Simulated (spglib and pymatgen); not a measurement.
Ga$_{3}$SiNi$_{4}$ structure problem

Space group R3, hexagonal axes (No. 146); a = b = 6.571 Å, c = 7.856 Å, α = β = 90.00°, γ = 120.00°

| atom | site | symmetry | x | y | z |
|---|---|---|---|---|---|
| Ga | 9b | 1 | 0.2916 | 0.3980 | 0.0511 |
| Si | 3a | 3. | 0.0000 | 0.0000 | 0.8415 |
| Ni | 3a | 3. | 0.0000 | 0.0000 | 0.1345 |
| Ni | 9b | 1 | 0.0696 | 0.4330 | 0.2903 |

Problem. List the strongest reflections for Co Kα radiation (λ = 1.79026 Å).

Solution. Simulated powder pattern, Co Kα, λ = 1.79026 Å (kinematic, ideal powder, no thermal factors, no anomalous dispersion; the 30 strongest lines at most, above 1 %, up to 2θ = 90°):

| 2θ (°) | d (Å) | I/Imax (%) | hkl |
|---|---|---|---|
| 22.40 | 4.609 | 7.0 | (1 0 -1 1) |
| 31.62 | 3.286 | 3.9 | (1 1 -2 0) |
| 32.15 | 3.233 | 3.3 | (0 1 -1 2) |
| 39.09 | 2.675 | 8.4 | (0 2 -2 1) |
| 39.97 | 2.619 | 15 | (0003) |
| 45.71 | 2.304 | 20 | (2 0 -2 2) |
| 51.12 | 2.075 | 100 | (2 1 -3 1)+(3 -1 -2 1) |
| 51.84 | 2.048 | 76 | (2 -1 -1 3)+(1 1 -2 3) |
| 56.31 | 1.897 | 16 | (3 0 -3 0) |
| 56.65 | 1.887 | 57 | (3 -2 -1 2)+(1 2 -3 2) |
| 57.65 | 1.857 | 20 | (1 0 -1 4) |
| 67.25 | 1.616 | 1.7 | (0 2 -2 4) |
| 70.68 | 1.547 | 8.7 | (1 3 -4 1)+(4 -3 -1 1) |
| 71.28 | 1.536 | 2.8 | (0 3 -3 3)+(3 0 -3 3) |
| 72.45 | 1.515 | 2.4 | (0 1 -1 5) |
| 76.22 | 1.450 | 1.0 | (2 1 -3 4)+(3 -1 -2 4) |
| 79.49 | 1.400 | 5.9 | (4 0 -4 1) |
| 80.06 | 1.392 | 5.6 | (4 -2 -2 3)+(2 2 -4 3) |
| 81.20 | 1.376 | 7.2 | (2 0 -2 5) |
| 88.06 | 1.288 | 2.0 | (5 -2 -3 1)+(3 2 -5 1) |
| 89.74 | 1.269 | 4.6 | (1 2 -3 5)+(3 -2 -1 5) |

The structure is the DFT-relaxed one (GGA, GGA+U or r2SCAN) of Materials Project entry mp-1224819. Analysis: spglib and pymatgen, 0.01 Å.
